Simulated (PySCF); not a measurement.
Gas-phase reaction: (CH3)2SiH2 + H3SiCCH → Si2C + 3 CH4

Method: PySCF energies plus ideal-gas RRHO corrections (1 bar). † marks an energy on the PBE0/def2-TZVP geometry and frequencies; other levels use their own. MP2 and CCSD(T) freeze the core. All species are closed-shell singlets. MP2 isn't extrapolated to the basis-set limit. CCSD(T) isn't extrapolated to the basis-set limit. Warning, large T1 diagnostic: Si2C (CCSD(T)/def2-SVP†).

```csv
level,"ΔH°(298 K), kJ"
CCSD(T)/def2-SVP†,164
HF/def2-TZVP†,225
M06-2X/def2-TZVP†,186
MP2/def2-TZVPP†,198
PBE/def2-SVP,?
r2SCAN/def2-TZVP†,?
LDA/def2-TZVP†,?
```

Task: Some entries are withheld; supply them.

Result: 
- PBE/def2-SVP, ΔH°(298 K), kJ: 172
- r2SCAN/def2-TZVP†, ΔH°(298 K), kJ: 206
- LDA/def2-TZVP†, ΔH°(298 K), kJ: 215
